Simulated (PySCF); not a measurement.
Gas-phase reaction: H2Te + 2 CH3 = Te(CH3)2 + H2

Method: PySCF energies (xtb for GFN2) plus ideal-gas RRHO corrections (1 bar). † marks an energy on the PBE0/def2-TZVP geometry and frequencies; other levels use their own. MP2 freezes the core. Open shells (unrestricted): CH3 (multiplicity 2); the rest are closed-shell singlets. GFN2 has no spin-polarisation term. B3LYP is the form with VWN-RPA correlation. Te: scalar-relativistic def2 core potential, no spin-orbit coupling. MP2 isn't extrapolated to the basis-set limit; its ΔH°(298 K) is -315.7 kJ in def2-SVP and -354.0 kJ in def2-TZVPP. The harmonic model lacks anharmonicity and excited electronic states, which grow with temperature; levels with a mode under 35 cm⁻¹ are left out. Soft modes under 120 cm⁻¹ make the harmonic entropy rough for Te(CH3)2.

ΔH° and ΔS° at 298 K: B3LYP/def2-TZVP† -300 kJ, -173 J/K; GFN2-xTB -403 kJ, -170 J/K; MP2/def2-SVP† -316 kJ, -173 J/K.

Q: With the heat capacities included, give log10 K (1 bar) at 500, 600, 1200, 1800, 2500 K from B3LYP/def2-TZVP†, GFN2-xTB, MP2/def2-SVP†.

A: 
```csv
T (K),B3LYP/def2-TZVP†,GFN2-xTB,MP2/def2-SVP†
500,22.3,33.2,23.9
600,17.1,26.2,18.5
1200,4.2,8.8,4.9
1800,0.1,3.1,0.5
2500,-2.2,0.1,-1.8
```
